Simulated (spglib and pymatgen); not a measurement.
**MnNiP in P-62m**

Space group P-62m (No. 189); a = 5.854 Å, b = 5.854 Å, c = 3.464 Å, α = 90.00°, β = 90.00°, γ = 120.00°

```
atom  site  symmetry       x       y       z
----  ----  --------  ------  ------  ------
Mn      3f       m2m  0.0000  0.6004  0.0000
Ni      3g       m2m  0.7424  0.7424  0.5000
P       1a      -62m  0.0000  0.0000  0.0000
P       2d      -6..  0.3333  0.6667  0.5000
```

### Question
Expand the sites to the full conventional cell.

### Answer
9 atoms, in fractional coordinates:

```
atom       x       y       z
----  ------  ------  ------
Mn    0.0000  0.6004  0.0000
Mn    0.3996  0.3996  0.0000
Mn    0.6004  0.0000  0.0000
Ni    0.0000  0.2576  0.5000
Ni    0.2576  0.0000  0.5000
Ni    0.7424  0.7424  0.5000
P     0.0000  0.0000  0.0000
P     0.3333  0.6667  0.5000
P     0.6667  0.3333  0.5000
```

Coordinates from mp-975423 of the Materials Project (computed, not measured). By spglib and pymatgen, symprec 0.01 Å.
